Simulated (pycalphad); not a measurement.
## Effect of Li content in Al-Li

CALPHAD calculation (pycalphad, COST 507 light-alloy database (1999)), 1 atm. The database dates from 1999; later assessments differ in places, in temperatures and in the compounds included. Phase fractions are per mole of atoms. Kinetics are ignored, which matters at the lower temperatures.

| alloy | liquidus (°C) | first solid | solidus (°C) | phases at 152 °C |
|---|---|---|---|---|
| Al-12.97Li (wt.%) | … | ALLI | … | … |
| Al-19.75Li (wt.%) | 704 | ALLI | 700 | ALLI 1.00 |
| Al-41.45Li (wt.%) | 572 | ALLI | 175 | AL4LI9 0.87, bcc 0.13 |

Some entries are withheld; supply them.


- Al-12.97Li (wt.%), liquidus (°C): 670
- Al-12.97Li (wt.%), solidus (°C): 596
- Al-12.97Li (wt.%), phases at 152 °C: ALLI 0.77, fcc 0.23

Database names, with the compositions (at.%) that they take in these runs: ALLI: Li 46-55 Al 45-54; AL4LI9: Li 69 Al 31.
